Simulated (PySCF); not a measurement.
Gas-phase reaction: 4 ZnH₂ + 4 C₂H₃ (vinyl) = 4 ZnCH₃ + C₄H₈ (cis-2-butene)

Method: PySCF energies plus ideal-gas RRHO corrections (1 bar). S°(298 K) at PBE0/def2-TZVP differs from the NASA 1993 table for C₄H₈ (cis-2-butene) (-6 J/mol/K); whether the harmonic model or the table's entry is off was not settled. † marks an energy on the PBE0/def2-TZVP geometry and frequencies; other levels use their own. 6-31G* has spherical d functions here. Open shells (unrestricted): C₂H₃ (vinyl) (multiplicity 2), ZnCH₃ (multiplicity 2); the rest are closed-shell singlets. B3LYP is the form with VWN-RPA correlation. Zn: all electrons, no relativistic terms. ZnH₂, ZnCH₃: computed as isolated molecules; such fragments, hydroxides, amides, oligomers or adducts are transient or little studied in the gas. The harmonic model lacks anharmonicity and excited electronic states, which grow with temperature; levels with a mode under 35 cm⁻¹ are left out. Internal rotation in C₄H₈ (cis-2-butene) is treated as a harmonic vibration of one conformer, which makes the entropy rough.

ΔH° and ΔS° at 298 K: B3LYP/6-31G* -1039 kJ, -439 J/K; B3LYP/def2-TZVP† -907 kJ, -425 J/K; PBE0/def2-QZVP† -979 kJ, -425 J/K; PBE0/def2-SVP† -1012 kJ, -425 J/K.

### Question
With the heat capacities included, give log10 K (1 bar) at 800, 1400, 1600, 1800, 2500 K from B3LYP/6-31G*, B3LYP/def2-TZVP†, PBE0/def2-QZVP†, PBE0/def2-SVP†.

### Answer
| T (K) | B3LYP/6-31G* | B3LYP/def2-TZVP† | PBE0/def2-QZVP† | PBE0/def2-SVP† |
|---|---|---|---|---|
| 800 | 44.1 | 36.4 | 41.2 | 43.3 |
| 1400 | 14.4 | 10.6 | 13.3 | 14.6 |
| 1600 | 9.5 | 6.3 | 8.7 | 9.8 |
| 1800 | 5.6 | 3.0 | 5.1 | 6.0 |
| 2500 | -2.9 | -4.4 | -2.9 | -2.2 |
